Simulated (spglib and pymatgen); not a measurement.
Total pair distribution g(r) of the ideal crystal, all pairs weighted alike, broadened by a Gaussian of σ = 0.08 Å:

```json
[
 {"r (Å)": "1.7", "g(r)": "0.00"},
 {"r (Å)": "1.8", "g(r)": "0.09"},
 {"r (Å)": "1.9", "g(r)": "1.11"},
 {"r (Å)": "2.0", "g(r)": "2.85"},
 {"r (Å)": "2.1", "g(r)": "1.95"},
 {"r (Å)": "2.2", "g(r)": "2.11"},
 {"r (Å)": "2.3", "g(r)": "1.83"},
 {"r (Å)": "2.4", "g(r)": "0.36"},
 {"r (Å)": "2.5", "g(r)": "0.02"},
 {"r (Å)": "2.6", "g(r)": "0.02"},
 {"r (Å)": "2.7", "g(r)": "0.53"},
 {"r (Å)": "2.8", "g(r)": "2.40"},
 {"r (Å)": "2.9", "g(r)": "2.29"},
 {"r (Å)": "3.0", "g(r)": "0.64"},
 {"r (Å)": "3.1", "g(r)": "1.39"},
 {"r (Å)": "3.2", "g(r)": "2.22"},
 {"r (Å)": "3.3", "g(r)": "0.75"},
 {"r (Å)": "3.4", "g(r)": "0.05"},
 {"r (Å)": "3.5", "g(r)": "0.00"},
 {"r (Å)": "3.6", "g(r)": "0.00"},
 {"r (Å)": "3.7", "g(r)": "0.00"},
 {"r (Å)": "3.8", "g(r)": "0.01"},
 {"r (Å)": "3.9", "g(r)": "0.10"},
 {"r (Å)": "4.0", "g(r)": "0.34"},
 {"r (Å)": "4.1", "g(r)": "0.44"},
 {"r (Å)": "4.2", "g(r)": "1.34"},
 {"r (Å)": "4.3", "g(r)": "1.78"},
 {"r (Å)": "4.4", "g(r)": "0.64"},
 {"r (Å)": "4.5", "g(r)": "0.37"},
 {"r (Å)": "4.6", "g(r)": "0.88"},
 {"r (Å)": "4.7", "g(r)": "2.65"},
 {"r (Å)": "4.8", "g(r)": "3.13"},
 {"r (Å)": "4.9", "g(r)": "1.41"},
 {"r (Å)": "5.0", "g(r)": "0.24"},
 {"r (Å)": "5.1", "g(r)": "0.95"},
 {"r (Å)": "5.2", "g(r)": "3.19"},
 {"r (Å)": "5.3", "g(r)": "2.25"},
 {"r (Å)": "5.4", "g(r)": "0.33"},
 {"r (Å)": "5.5", "g(r)": "0.01"},
 {"r (Å)": "5.6", "g(r)": "0.00"},
 {"r (Å)": "5.7", "g(r)": "0.00"},
 {"r (Å)": "5.8", "g(r)": "0.03"},
 {"r (Å)": "5.9", "g(r)": "0.62"},
 {"r (Å)": "6.0", "g(r)": "2.32"}
]
```

**Question.** To which candidate does the pair distribution belong?
(A) Na3ZrF7, Cm (No. 8), a = 7.6176 Å, b = 7.5625 Å, c = 6.2576 Å, α = γ = 90.00°, β = 124.55°
(B) CaZrF6, Fm-3m (No. 225), a = b = c = 8.5367 Å, α = β = γ = 90.00°
(C) CaFeF6, R-3, hexagonal axes (No. 148), a = b = 5.2486 Å, c = 14.1995 Å, α = β = 90.00°, γ = 120.00°
(D) Zr3InF15, R-3c, hexagonal axes (No. 167), a = b = 12.1260 Å, c = 11.1294 Å, α = β = 90.00°, γ = 120.00°

**Answer.** B, CaZrF6, Fm-3m (No. 225), a = b = c = 8.5367 Å, α = β = γ = 90.00°

Other candidates: CaFeF6, DFT-relaxed, Materials Project mp-1404740; Na3ZrF7, DFT-relaxed, Materials Project mp-36225; Zr3InF15, DFT-relaxed, Materials Project mp-34291.

The structure is the DFT-relaxed one (GGA, GGA+U or r2SCAN) of Materials Project entry mp-1025456. Analysis: spglib and pymatgen, 0.01 Å.
